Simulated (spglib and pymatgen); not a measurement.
CeAl$_{2}$BRu$_{2}$ in P4/mmm

Space group P4/mmm (No. 123); a = b = 4.2073 Å, c = 5.5753 Å, α = β = γ = 90.00°

```tsv
atom	site	symmetry	x	y	z
Ce	1b	4/mmm	0.0000	0.0000	0.5000
Al	2h	4mm	0.5000	0.5000	0.2595
B	1a	4/mmm	0.0000	0.0000	0.0000
Ru	2f	mmm.	0.0000	0.5000	0.0000
```

Problem. Decompose the zone-centre vibrations into irreducible representations and say which are IR or Raman active.

Solution. Point group 4/mmm, 6 atoms in the primitive cell, 18 modes. Γ = A1g + Eg + 4A2u + B2u + 5Eu. Acoustic: A2u + Eu. IR active: 3A2u + 4Eu. Raman active: A1g + Eg. Silent: B2u. (Labels as in phonopy's character tables, standard setting.)

Coordinates from mp-1071272 of the Materials Project (computed, not measured). By spglib and pymatgen, symprec 0.01 Å.
